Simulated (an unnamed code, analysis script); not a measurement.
# Cr (Chromium): E(M) from dE/dM

For Cr (Chromium), rebuild E(M) from the holding fields alone, and find where a free run should settle.

Program: the unnamed code. Level of theory: PBE, PAW set soft_2. Results are calculated unless marked as measured.

## (1) The structure

Symmetry: Im-3m, No. 229, cubic system. Conventional cell: a = 2.884 Å, b = 2.884 Å, c = 2.884 Å, α = 90.00°, β = 90.00°, γ = 90.00°. Nearest to Cr lie 8 Cr at 2.50 Å.

## (2) One of the runs

File input.yaml:

```yaml
crystal:
  lattice:
    - [-1.44195, 1.44195, 1.44195]
    - [1.44195, -1.44195, 1.44195]
    - [1.44195, 1.44195, -1.44195]
  atoms:
    - { symbol: Cr, position: [0.0, 0.0, 0.0], spin: 0.167 }
magnetization:
  spin_polarized: true
  initial_magnetization: 0.167
  spin_locking: { lock_magnetization: hard }
kpoints:
  mp_grid: { grid: [19, 19, 19] }
hamiltonian:
  xc: pbe
scf:
  occupations: { method: fermi_dirac, width: 0.05 }
  max_iter: 120
  convergence: { dr2_threshold: 1.0e-08 }
basis:
  ecutwfc: 420.0
```

Run with:

```bash
$ dft run input.yaml --threads 1 --pin off --max-ram 2560MiB --backend cpu --events-out ev --progress --plain --runs-dir out
```

Numbers of over 12 decimals in the logs are rounded to 6 here.

Log:

```text
Engine: dft, aarch64-unknown-linux-gnu
Pseudopotentials: kind: paw
Pseudopotential: Cr, paw, valence charge 14, recommended cutoff 420 eV (normal), Cr.paw
Functional definition: PBE
  parameter kappa = 0.804
  parameter beta = 0.066725
  exchange = pbe_x(kappa = kappa, mu = beta*pi^2/3)
  correlation = pbe_c(beta = beta)
Crystal: 1 atoms, lattice volume = 11.993 Å³
Basis set: ecut = 420 eV, 225 PW (Γ)
[...]
E_nonlocal   = 78.127500
  E_hartree    = 524.162255
  E_xc         = -139.892772
  E_vxc        = -178.468130  (∫ρ·V_xc dr)
  E_paw        = -1194.462742  (= ΣΔE_a)
  E_vpaw       = -238.634520  (= ΣTr[D̂ρ^β])
  E_aug_tail   = 0.000391  (compensation charges beyond the density's cutoff)
  E_ewald      = -1780.769030
  E_smearing   = -0.006614  (= −TS)
  E_closure    = 0.000000  (closes the sum)
  Σ components = -3377.712538   (vs F -3377.712538, Δ=0.00e0)
[key lines of the parts left out:]
SCF converged after 9 iterations
Magnetization: 0.1670 μB (7.0835 up, 6.9165 down)
Free energy (F): -3377.712538 eV
Fermi energy:    18.603162 (↑ 18.757040, ↓ 18.449284) eV
```

It took 3.7 s on 1 thread of Arm Neoverse V2, shared host; peak memory 0.3 GiB.

## (3) The table

The runs differ in the fixed total moment M alone. Energies count from a run without spin. The field is B = (E_F↑ − E_F↓)/2μB.

| M (μB a cell) | E (meV a cell) | B (T) |
| --- | --- | --- |
| 0.167 | 13.89 | 2658 |
| 0.333 | 53.75 | 5710 |
| 0.5 | 120.46 | 7766 |
| 0.667 | 199.75 | 8550 |
| 0.833 | 284.81 | 9162 |
| 1 | ? | 9767 |
| 1.167 | 473.16 | 10228 |
| 1.333 | 573.01 | 10541 |
| 1.5 | 676.31 | 10834 |

Wanted: E at M = 1 μB.

## (4) The relation

Moving δN electrons from the down to the up channel costs (E_F↑ − E_F↓) δN and raises M by 2 μB δN, so dE/dM = (E_F↑ − E_F↓)/2μB = B, and one tesla is 0.05788 meV per μB. Between neighbours the trapezoid rule gives ΔE ≈ ½ (B₁ + B₂) ΔM × 0.05788:

| from M | to M | ΔE by the rule (meV) | ΔE of the runs (meV) |
| --- | --- | --- | --- |
| 0.167 | 0.333 | 40.20 | 39.85 |
| 0.333 | 0.5 | 65.13 | 66.72 |
| 0.5 | 0.667 | 78.86 | 79.29 |
| 0.667 | 0.833 | 85.09 | 85.05 |
| 0.833 | 1 | 91.49 | ? |
| 1 | 1.167 | 96.64 | ? |
| 1.167 | 1.333 | 99.79 | 99.85 |
| 1.333 | 1.5 | 103.31 | 103.29 |

So E(1) ≈ 284.81 + ½ × (9162 + 9767) × 0.167 × 0.05788 = 376.3 meV.

## (5) Results

| Quantity | Value |
| --- | --- |
| predicted energy | 376 meV |
| computed energy | 376 meV |

**Reading.** The rule predicts 376.3 meV, and the run gave 376.4 meV; the trapezoid rule takes B as linear between the points. The field is positive throughout, so E rises with M over the whole range and no moment in it is held without a field. Only parallel starts were used; spin–orbit coupling and spin fluctuations are left out. Energies are free energies at a smearing of 0.05 eV, and with partly filled levels differences shift, at times strongly, as the smearing goes to zero.

[Logs and program files are shortened in this print: banners, set-up blocks, solver, clock and traceback lines can be left out without a mark of their own.]

[Logs are printed without paths, hosts, clocks, repeated set-up lines and the standing remarks that a program may print on its own settings, such as how far it seeks lower states.]

[Hosts, paths, dates, database ids (printed as entryN), source tags and the programs' standing remarks are cut or masked in the printed files.]
